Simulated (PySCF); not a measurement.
Zr(OH)4 (H4O4Zr), SMILES [OH][Zr]([OH])([OH])[OH], multiplicity 1. Geometry: PBE0-D3(BJ)/def2-SVP. The spin state was assumed, not searched. The isomer is the one that the SMILES or the coordinates give; other isomers of the formula were not compared. The def2 effective core potentials stand for the cores of Zr; spin–orbit coupling is left out. The values are those of a single conformer.

Level of theory: PBE0-D3(BJ)/def2-SVP (PySCF).

Harmonic wavenumbers (cm⁻¹): 173, 173, 173, 175, 175, 177, 177, 177, 258, 258, 290, 290, 290, 720, 720, 720, 722, 4047, 4047, 4047, 4053. Rotational constants (GHz): 2.797, 2.797, 2.797; symmetry number 12.

**Question.** Work out the zero-point energy and the ideal-gas rigid-rotor harmonic-oscillator thermochemistry at 298.15 K and 1 atm.

**Answer.** ZPE = ½ Σ hcν = ½ × 21864 cm⁻¹ = 31.26 kcal/mol. H − E(el) = 38.32 kcal/mol. Entropy in cal/(mol K): translation 41.11, rotation 22.15, vibration 27.93, total 91.18. G − E(el) = 11.13 kcal/mol. Cp = 34.67 cal/(mol K).
